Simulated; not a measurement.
Input file for the program: U-wB97X-V/cc-pVTZ on CH6GeO (SMILES [CH3][GeH2][OH]), a point of a bond scan (R = 1.683 Å).

Input for the program:
```yaml
crystal:
  periodic: [false, false, false]
  atoms:
    - {symbol: Ge, position_ang: [-0.09613981, 0.34000027, 0.08423690]}
    - {symbol: C, position_ang: [1.65913605, -0.52982776, 0.11738673]}
    - {symbol: O, position_ang: [-1.33293582, -0.80132518, -0.55358227]}
    - {symbol: H, position_ang: [-0.14480260, 1.51236936, -0.90726251]}
    - {symbol: H, position_ang: [-0.51197680, 0.79413728, 1.50267661]}
    - {symbol: H, position_ang: [1.64843342, -1.37892708, 0.80094309]}
    - {symbol: H, position_ang: [2.42394875, 0.17363483, 0.44922250]}
    - {symbol: H, position_ang: [1.91366738, -0.88400658, -0.88097738]}
    - {symbol: H, position_ang: [-1.70251878, -2.03739076, 0.52745699]}
basis:
  gaussian:
    orbitals: cc-pVTZ
hamiltonian:
  xc: {name: wB97X-V}
magnetization: {spin_polarized: true, initial_magnetization: 0}
```

It printed:

```
WARN dft: RAYON_NUM_THREADS=1 ignored (pool sized by the plan → 1); use --threads N
Functional definition: wB97X-V
integrals: 0.13 GiB planned
1098 factors; their error is unknown
integrals: 0.17 GiB planned
262 factors; integrals over basis functions are off by at most 2.6e-5 eV
mean field: 1.61 GiB planned
mean field evaluation 1: about -59685.1334 eV, gradient 4.3e1 eV
mean field evaluation 2: about -59676.2774 eV, gradient 6.5e1 eV
mean field evaluation 4: about -59692.8596 eV, gradient 2.7e0 eV
mean field evaluation 8: about -59692.8987 eV, gradient 4.5e-2 eV
mean field evaluation 16: about -59693.0244 eV, gradient 4.4e-4 eV
mean field evaluation 32: about -59693.0356 eV, gradient 1.1e-5 eV
mean field -59693.03556911 eV, -2193.6785957720 hartree, gradient 1.1e-5 eV, S^2 0.125863; 5 other end points of the search recorded, 0 dependent functions left out
reference -59693.03556732 eV, -2193.6785957061 hartree; 26, 26 occupied and 161, 161 virtual orbitals, 1098 factors
Total energy: -59693.03556732 eV, -2193.6785957061 hartree
```

Self-consistency was reached. Its determinant has ⟨S²⟩ = 0.13, a mixture of spin states.

Cost: about 100 core-seconds (a rough figure).
